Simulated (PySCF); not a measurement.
Gas-phase reaction: 6 SnCl3 + SnH4 → 4 SnHCl3 + 3 SnCl2

Computed with PySCF and rigid-rotor harmonic-oscillator thermochemistry at 1 bar. † marks an energy on the PBE0/def2-TZVP geometry and frequencies. Open shells (unrestricted): SnCl3 (multiplicity 2); the rest are closed-shell singlets. B3LYP is the form with VWN-RPA correlation. Sn: scalar-relativistic def2 core potential, no spin-orbit coupling. SnCl3, SnHCl3: computed as isolated molecules; such fragments, hydroxides, amides, oligomers or adducts are transient or little studied in the gas. The harmonic model lacks anharmonicity and excited electronic states, which grow with temperature; levels with a mode under 35 cm⁻¹ are left out. Soft modes under 120 cm⁻¹ make the harmonic entropy rough for SnCl3, SnHCl3, SnCl2.

ΔH° and ΔS° at 298 K: B3LYP/def2-TZVP† -497 kJ, -36 J/K; BLYP/def2-TZVP† -464 kJ, -36 J/K; HF/def2-TZVP† -422 kJ, -36 J/K; PBE0/def2-QZVP† -495 kJ, -36 J/K.

Q: With the heat capacities included, give log10 K (1 bar) at 600, 1000, 1600, 1800, 2500 K from B3LYP/def2-TZVP†, BLYP/def2-TZVP†, HF/def2-TZVP†, PBE0/def2-QZVP†.

A: 
| T (K) | B3LYP/def2-TZVP† | BLYP/def2-TZVP† | HF/def2-TZVP† | PBE0/def2-QZVP† |
|---|---|---|---|---|
| 600 | 41.3 | 38.5 | 34.8 | 41.2 |
| 1000 | 24.0 | 22.3 | 20.1 | 23.9 |
| 1600 | 14.2 | 13.2 | 11.8 | 14.2 |
| 1800 | 12.4 | 11.5 | 10.2 | 12.4 |
| 2500 | 8.4 | 7.7 | 6.8 | 8.3 |
